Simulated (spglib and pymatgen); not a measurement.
**Ca(BC)₂ in I4/mcm**

Space group I4/mcm (No. 140); a = 5.348 Å, b = 5.348 Å, c = 7.408 Å, α = 90.00°, β = 90.00°, γ = 90.00°

```tsv
atom	site	symmetry	x	y	z
Ca	4a	422	0.0000	0.0000	0.2500
B	8h	m.2m	0.3615	0.1385	0.0000
C	8h	m.2m	0.1596	0.3404	0.0000
```

### Question
What layers does a cut along (001) meet, and what is the surface unit cell?

### Answer
Surface mesh 5.348 Å × 5.348 Å, angle 90.0°, area 28.60 Å². The stacking repeats (up to a lateral shift) every 3.704 Å. Layers (atoms within 0.1 Å grouped), per mesh:

```tsv
layer	height (Å)	atoms	gap to next (Å)
1	0.00	Ca2	1.85
2	1.85	B4 C4	1.85
```

Structure: Materials Project mp-10289, relaxed with DFT. Worked out with spglib and pymatgen to 0.01 Å.
